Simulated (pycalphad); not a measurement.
An equivalent pycalphad script:

```python
from pycalphad import Database, equilibrium, calculate, variables as v
import numpy as np
db = Database('COST507.tdb')
comps = ['AL', 'CU', 'ZN', 'VA']
phases = ['ALCU_DELTA', 'ALCU_EPSILON', 'ALCU_ETA', 'ALCU_PRIME', 'ALCU_THETA', 'ALCU_ZETA', 'BCC_B2', 'CUZN_GAMMA', 'FCC_A1', 'GAMMA_D83', 'GAMMA_H', 'HCP_A3', 'HCP_ZN', 'LIQUID']
eq = equilibrium(db, comps, phases, {v.X('CU'): 0.014, v.X('ZN'): 0.01, v.T: np.arange(1100, 349, -25), v.P: 101325, v.N: 1}, output=['HM', 'SM'])
```

Computed with pycalphad from the COST 507 light-alloy database (1999), at 1 atm. The data set is of 1999 and partly superseded. The system is extrapolated from its subsystems; higher-order compounds may be missing. Phase fractions are per mole of atoms. Kinetics are ignored, which matters at the lower temperatures.

Results at three of the temperatures:

```
T = 900.00 K, P = 101325 Pa, N = 1 mol of atoms
G = -37146 J/mol, H = 19291 J/mol, S = 62.71 J/(mol K)  (SER reference)
chemical potentials (J/mol): Al -35951, Cu -94870, Zn -73035
phase             fraction      x(Al)      x(Cu)      x(Zn)
FCC_A1              0.7620     0.9879     0.0044     0.0077
LIQUID              0.2380     0.9380     0.0447     0.0173
```

```
T = 875.00 K, P = 101325 Pa, N = 1 mol of atoms
G = -35619 J/mol, H = 16747 J/mol, S = 59.85 J/(mol K)  (SER reference)
chemical potentials (J/mol): Al -34530, Cu -87811, Zn -68919
phase             fraction      x(Al)      x(Cu)      x(Zn)
FCC_A1              0.9308     0.9821     0.0087     0.0092
LIQUID              0.0692     0.8935     0.0860     0.0205
```

```
T = 475.00 K, P = 101325 Pa, N = 1 mol of atoms
G = -15368 J/mol, H = 4013 J/mol, S = 40.80 J/(mol K)  (SER reference)
chemical potentials (J/mol): Al -14599, Cu -60978, Zn -26569
phase             fraction      x(Al)      x(Cu)      x(Zn)
FCC_A1              0.9593     0.9891    0.00047     0.0104
ALCU_THETA          0.0407     0.6672     0.3328       none
```

Changes of the phase set, refined by bisection:

```csv
T (K),phases above,phases below
920.9,LIQUID,FCC_A1 + LIQUID
847.9,FCC_A1 + LIQUID,FCC_A1
752.7,FCC_A1,ALCU_THETA + FCC_A1
```

Database names, with the compositions (at.%) that they take in these runs: ALCU_THETA: Al 67 Cu 32. FCC_A1 is fcc. An entry "none" or "no" means that the model of the phase leaves that element out.
